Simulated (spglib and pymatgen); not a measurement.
Space group F-43m (No. 216); a = b = c = 8.666 Å, α = β = γ = 90.00°

```json
[
 {"atom": "La", "site": "4d", "symmetry": "-43m", "x": "0.7500", "y": "0.7500", "z": "0.7500"},
 {"atom": "Y", "site": "4a", "symmetry": "-43m", "x": "0.0000", "y": "0.0000", "z": "0.0000"},
 {"atom": "Mg", "site": "16e", "symmetry": ".3m", "x": "0.3749", "y": "0.3749", "z": "0.3749"}
]
```

In the conventional cell, repeated periodically, the Mg atom at (0.3749, 0.3749, 0.3749) of the first cell is replaced by Sc; no atom relaxes.

Task: Which space group has the crystal after this change?

Result: Trigonal, point group 3m (order 6, from 24), Pearson symbol hR24. Geometry alone; nothing is said of energy. Sites in one of the equivalent settings:

Space group R3m, hexagonal axes (No. 160); a = 12.2553 Å, b = 12.2553 Å, c = 15.0097 Å, α = 90.00°, β = 90.00°, γ = 120.00°

```json
[
 {"atom": "La", "site": "9b", "symmetry": ".m", "x": "0.5000", "y": "0.5000", "z": "0.7500"},
 {"atom": "Y", "site": "3a", "symmetry": "3m", "x": "0.0000", "y": "0.0000", "z": "0.0000"},
 {"atom": "Mg", "site": "9b", "symmetry": ".m", "x": "0.1665", "y": "0.0833", "z": "0.2084"},
 {"atom": "Mg", "site": "9b", "symmetry": ".m", "x": "0.5000", "y": "0.5000", "z": "0.3749"},
 {"atom": "Mg", "site": "18c", "symmetry": "1", "x": "0.4167", "y": "0.0833", "z": "0.2084"},
 {"atom": "Y", "site": "9b", "symmetry": ".m", "x": "0.0000", "y": "0.5000", "z": "0.0000"},
 {"atom": "Mg", "site": "9b", "symmetry": ".m", "x": "0.0834", "y": "0.1668", "z": "0.5417"},
 {"atom": "Sc", "site": "3a", "symmetry": "3m", "x": "0.0000", "y": "0.0000", "z": "0.3749"},
 {"atom": "La", "site": "3a", "symmetry": "3m", "x": "0.0000", "y": "0.0000", "z": "0.7500"}
]
```

Structure: Materials Project mp-1222695, relaxed with DFT. Worked out with spglib and pymatgen to 0.01 Å.
